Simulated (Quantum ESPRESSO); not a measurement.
Troubleshooting Quantum ESPRESSO: a failed run on Hf3N4 (P1, 14 atoms in the cell). The aim is a self-consistent single point with DFT, PBEsol, plane waves, GBRV 1.5 ultrasoft (PBESOL) pseudopotentials.

Input:

```fortran
&CONTROL
   calculation = 'scf'
   outdir = './tmp/'
   pseudo_dir = './'
   verbosity = 'high'
   tprnfor = .true.
   tstress = .true.
/
&SYSTEM
   ibrav = 0
   nat = 14
   ntyp = 2
   ecutwfc = 40
   ecutrho = 320
   occupations = 'fixed'
   nbnd = 60
&ELECTRONS
   conv_thr = 1.0d-10
/
ATOMIC_SPECIES
Hf   178.4900  hf_pbesol_v1.uspp.F.UPF
N     14.0070  n_pbesol_v1.2.uspp.F.UPF
CELL_PARAMETERS {bohr}
  -6.34484995     6.34484995     6.34484995
   6.34484995    -6.34484995     6.34484995
   6.34484995     6.34484995    -6.34484995
ATOMIC_POSITIONS {crystal}
Hf    0.87745000    0.24290800    0.12392200
Hf    0.74085600    0.36759900    0.61341700
Hf    0.63176700    0.75410900    0.38537200
Hf    0.23960700    0.11083100    0.85634100
Hf    0.10663500    0.86409500    0.24636500
Hf    0.37261400    0.63620400    0.74167400
N     0.51139600    0.00844400    0.65370000
N     0.01438800    0.13493300    0.51167600
N     0.86350300    0.86011000    0.86455900
N     0.13504800    0.50439200   -0.00337000
N     0.00314800    0.63443900    0.50231500
N     0.48909200   -0.00623200    0.12575700
N     0.63474700    0.50857500    0.00200900
N     0.37974900    0.37959300    0.37626300
K_POINTS {automatic}
4 4 4  0 0 0
```

Output (repeated stretches shortened):

```
     This program is part of the open-source Quantum ESPRESSO suite
     for quantum simulation of materials; please cite

 %%%%%%%%%%%%%%%%%%%%%%%%%%%%%%%%%%%%%%%%%%%%%%%%%%%%%%%%%%%%%%%%%%%%%%%%%%%%%%
     Error in routine  read_namelists (1):
      bad line in namelist &system: "&ELECTRONS" (error could be in the previous line)
 %%%%%%%%%%%%%%%%%%%%%%%%%%%%%%%%%%%%%%%%%%%%%%%%%%%%%%%%%%%%%%%%%%%%%%%%%%%%%%

     stopping ...
```

### Question
Read the log: what does the program object to, and what is the fix?

### Answer
The fault is a namelist without its closing slash. The reader runs on into the next namelist. To fix it, close the namelist. The program stopped before any SCF iteration.

The sound input it was made from differs as follows (other fixes are possible):
```diff
+/
```

With that input, the run converged in 20 iterations: free energy E − TS -15152.6631 eV; top of the valence band (on the code's own zero) 16.45 eV; gap on the k-point mesh 0.83 eV; pressure -5.89 GPa; largest force (vector length) 2.751 eV/Å (DFT, PBEsol, plane waves, GBRV 1.5 ultrasoft (PBESOL) pseudopotentials).

On the sound input: the starting cell comes from a database of computed structures (which also holds hypothetical and non-ambient phases and stackings), without a prior relaxation at this level. Its atoms were displaced at random from the sites of space group no. 220. Spin-orbit coupling is off. With a pressure of about -6 GPa the cell is away from its equilibrium volume at this level. Forces in this geometry exceed 1 eV/Å.
